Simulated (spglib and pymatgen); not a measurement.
Space group Imma (No. 74); a = 5.5459 Å, b = 22.4863 Å, c = 5.5728 Å, α = β = γ = 90.00°

```csv
atom,site,symmetry,x,y,z
Rb,4a,2/m..,0.0000,0.0000,0.0000
Pr,4e,mm2,0.0000,0.7500,0.0210
Nb,8h,m..,0.0000,0.1473,0.4979
O,4e,mm2,0.0000,0.2500,0.5259
O,8h,m..,0.0000,0.0670,0.5037
O,8g,.2.,0.2500,0.1685,0.2500
O,8g,.2.,0.2500,0.6660,0.2500
```

List all atoms of the conventional cell.

44 atoms, in fractional coordinates:

| atom | x | y | z |
|---|---|---|---|
| Rb | 0.0000 | 0.0000 | 0.0000 |
| Rb | 0.0000 | 0.5000 | 0.0000 |
| Rb | 0.5000 | 0.0000 | 0.5000 |
| Rb | 0.5000 | 0.5000 | 0.5000 |
| Pr | 0.0000 | 0.2500 | 0.9790 |
| Pr | 0.0000 | 0.7500 | 0.0210 |
| Pr | 0.5000 | 0.2500 | 0.5210 |
| Pr | 0.5000 | 0.7500 | 0.4790 |
| Nb | 0.0000 | 0.1473 | 0.4979 |
| Nb | 0.0000 | 0.3527 | 0.4979 |
| Nb | 0.0000 | 0.6473 | 0.5021 |
| Nb | 0.0000 | 0.8527 | 0.5021 |
| Nb | 0.5000 | 0.1473 | 0.0021 |
| Nb | 0.5000 | 0.3527 | 0.0021 |
| Nb | 0.5000 | 0.6473 | 0.9979 |
| Nb | 0.5000 | 0.8527 | 0.9979 |
| O | 0.0000 | 0.2500 | 0.5259 |
| O | 0.0000 | 0.7500 | 0.4741 |
| O | 0.5000 | 0.2500 | 0.9741 |
| O | 0.5000 | 0.7500 | 0.0259 |
| O | 0.0000 | 0.0670 | 0.5037 |
| O | 0.0000 | 0.4330 | 0.5037 |
| O | 0.0000 | 0.5670 | 0.4963 |
| O | 0.0000 | 0.9330 | 0.4963 |
| O | 0.5000 | 0.0670 | 0.9963 |
| O | 0.5000 | 0.4330 | 0.9963 |
| O | 0.5000 | 0.5670 | 0.0037 |
| O | 0.5000 | 0.9330 | 0.0037 |
| O | 0.2500 | 0.1685 | 0.2500 |
| O | 0.2500 | 0.3315 | 0.2500 |
| O | 0.2500 | 0.6685 | 0.7500 |
| O | 0.2500 | 0.8315 | 0.7500 |
| O | 0.7500 | 0.1685 | 0.2500 |
| O | 0.7500 | 0.3315 | 0.2500 |
| O | 0.7500 | 0.6685 | 0.7500 |
| O | 0.7500 | 0.8315 | 0.7500 |
| O | 0.2500 | 0.1660 | 0.7500 |
| O | 0.2500 | 0.3340 | 0.7500 |
| O | 0.2500 | 0.6660 | 0.2500 |
| O | 0.2500 | 0.8340 | 0.2500 |
| O | 0.7500 | 0.1660 | 0.7500 |
| O | 0.7500 | 0.3340 | 0.7500 |
| O | 0.7500 | 0.6660 | 0.2500 |
| O | 0.7500 | 0.8340 | 0.2500 |

Coordinates from mp-1190185 of the Materials Project (computed, not measured). Worked out with spglib and pymatgen to 0.01 Å.
